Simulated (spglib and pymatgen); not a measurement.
## Mg8BPt4 structure problem

An unreduced description of a crystal follows.

```yaml
crystal:
  lattice:
    - [0.00000, 0.00000, 12.24519]
    - [6.12260, 0.00000, 6.12260]
    - [6.12260, 6.12260, 0.00000]
  atoms:
    - { symbol: B, position: [0.37995, 0.79274, 0.31714] }
    - { symbol: B, position: [0.12995, 0.79274, 0.81714] }
    - { symbol: Mg, position: [0.42997, 0.19270, 0.81714] }
    - { symbol: Mg, position: [0.67997, 0.79274, 0.31714] }
    - { symbol: Mg, position: [0.75495, 0.29274, 0.56714] }
    - { symbol: Mg, position: [0.82993, 0.39278, 0.81714] }
    - { symbol: Mg, position: [0.67997, 0.19270, 0.31714] }
    - { symbol: Mg, position: [0.25495, 0.79274, 0.06714] }
    - { symbol: Mg, position: [0.07993, 0.39278, 0.31714] }
    - { symbol: Mg, position: [0.42997, 0.19270, 0.41718] }
    - { symbol: Mg, position: [0.82993, 0.39278, 0.21710] }
    - { symbol: Mg, position: [0.07993, 0.79274, 0.31714] }
    - { symbol: Mg, position: [0.25495, 0.29274, 0.06714] }
    - { symbol: Mg, position: [0.67997, 0.19270, 0.91718] }
    - { symbol: Mg, position: [0.25495, 0.79274, 0.56714] }
    - { symbol: Mg, position: [0.82993, 0.79274, 0.81714] }
    - { symbol: Mg, position: [0.07993, 0.39278, 0.71710] }
    - { symbol: Mg, position: [0.42997, 0.79274, 0.81714] }
    - { symbol: Pt, position: [0.47917, 0.79274, 0.51558] }
    - { symbol: Pt, position: [0.03073, 0.79274, 0.01558] }
    - { symbol: Pt, position: [0.03073, 0.18962, 0.61870] }
    - { symbol: Pt, position: [0.47917, 0.39586, 0.51558] }
    - { symbol: Pt, position: [0.47917, 0.79274, 0.11870] }
    - { symbol: Pt, position: [0.42761, 0.39586, 0.01558] }
    - { symbol: Pt, position: [0.08229, 0.18962, 0.11870] }
    - { symbol: Pt, position: [0.03073, 0.79274, 0.61870] }
```

Problem. Determine the space group and list the independent atoms.

Solution. Cubic, point group m-3m, Pearson symbol cF104; the primitive cell holds 26 atoms. Sites, in one of the equivalent choices of origin:

Space group Fd-3m, origin choice 1 (No. 227); a = 12.245 Å, b = 12.245 Å, c = 12.245 Å, α = 90.00°, β = 90.00°, γ = 90.00°

```
atom  site  symmetry       x       y       z
----  ----  --------  ------  ------  ------
Mg     48f      2.mm  0.0000  0.0000  0.3000
Mg     16c      .-3m  0.1250  0.1250  0.1250
B       8a      -43m  0.0000  0.0000  0.0000
Pt     32e       .3m  0.3492  0.3492  0.3492
```

Coordinates from mp-568681 of the Materials Project (computed, not measured). (spglib and pymatgen; tolerance 0.01 Å.)
